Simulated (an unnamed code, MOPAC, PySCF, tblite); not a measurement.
Potential energy curve for CSe, singlet.

- UHF/6-31G* = unrestricted Hartree-Fock/6-31G*, spherical d (PySCF 2.14.0)
- GFN2-xTB, 300 K electronic temperature (tblite)
- PM6, restricted, heats of formation (MOPAC)
- MRCISD+Q = FIC MRCISD+Q on CASSCF(10,8)/cc-pVTZ, cores with 3d frozen (unnamed code)

Energies relative to the lowest point of each curve near equilibrium, in eV; the last columns give the difference from MRCISD+Q:

| R / Å | UHF/6-31G* | GFN2-xTB | PM6 | MRCISD+Q | UHF/6-31G* − MRCISD+Q | GFN2-xTB − MRCISD+Q | PM6 − MRCISD+Q |
|---|---|---|---|---|---|---|---|
| 1.24 | 9.587 | 12.048 | 4.445 | 10.140 | -0.553 | 1.908 | -5.694 |
| 1.33 | 4.928 | 5.725 | 2.412 | 5.424 | -0.496 | 0.301 | -3.012 |
| 1.44 | 1.758 | 1.861 | 0.918 | 2.139 | -0.381 | -0.278 | -1.221 |
| 1.47 | 1.233 | 1.273 | 0.652 | 1.576 | -0.343 | -0.303 | -0.924 |
| 1.57 | 0.218 | 0.204 | 0.109 | 0.411 | -0.193 | -0.208 | -0.302 |
| 1.61 | 0.055 | 0.047 | 0.020 | 0.180 | -0.125 | -0.134 | -0.160 |
| 1.67 | 0.000 | 0.000 | 0.000 | 0.015 | -0.015 | -0.015 | -0.015 |
| 1.69 | 0.023 | 0.023 | 0.021 | 0.000 | 0.023 | 0.023 | 0.021 |
| 1.78 | 0.282 | 0.291 | 0.255 | 0.113 | 0.169 | 0.178 | 0.142 |
| 1.85 | 0.574 | 0.621 | 0.568 | 0.349 | 0.225 | 0.272 | 0.219 |
| 1.94 | 0.955 | 1.129 | 1.095 | 0.767 | 0.188 | 0.362 | 0.328 |
| 2.06 | 1.452 | 1.864 | 1.939 | 1.423 | 0.030 | 0.441 | 0.516 |
| 2.28 | 2.194 | 3.194 | 3.652 | 2.652 | -0.458 | 0.542 | 1.000 |
| 2.50 | 3.284 | 4.363 | 5.284 | 3.708 | -0.424 | 0.655 | 1.577 |
| 2.70 | 3.879 | 5.239 | 6.490 | 4.447 | -0.568 | 0.791 | 2.043 |
| 3.00 | 3.935 | 6.216 | 7.654 | 5.177 | -1.242 | 1.039 | 2.477 |
| 3.36 | 3.961 | — | 8.413 | 5.608 | -1.647 | — | 2.805 |
| 3.71 | 3.976 | — | 8.976 | 5.840 | -1.863 | — | 3.136 |
| 4.09 | 3.988 | — | 8.983 | — | — | — | — |
| 4.56 | 3.998 | — | 9.076 | — | — | — | — |
| 5.04 | 4.004 | — | 9.105 | — | — | — | — |
| 5.84 | 4.009 | — | 9.115 | — | — | — | — |
| 6.71 | — | — | 9.119 | — | — | — | — |

UHF/6-31G* is furthest from MRCISD+Q at 3.71 (-1.863 eV, below); its mean absolute difference over the points is 0.497 eV.

GFN2-xTB is furthest from MRCISD+Q at 1.24 (1.908 eV, above); its mean absolute difference over the points is 0.466 eV.

PM6 is furthest from MRCISD+Q at 1.24 (-5.694 eV, below); its mean absolute difference over the points is 1.422 eV.

Dashes: no converged value, or the column stops at the first point that the program doubted or that broke a chosen test of continuity, which isn't proof of a fault.

The unrestricted solution behind UHF/6-31G* changes between 2.50 and 2.70 Å and between 5.84 and 6.71 Å, which can leave a kink. The unrestricted determinant behind UHF/6-31G* is spin-contaminated at 1.69 to 5.84 Å (<S²> up to 2.0, against 0.00 for a pure singlet). The restricted form behind PM6 keeps the bonding electrons paired and can't separate into open-shell fragments. The natural occupations jump between 3.36 and 3.71 Å in the active space behind MRCISD+Q.
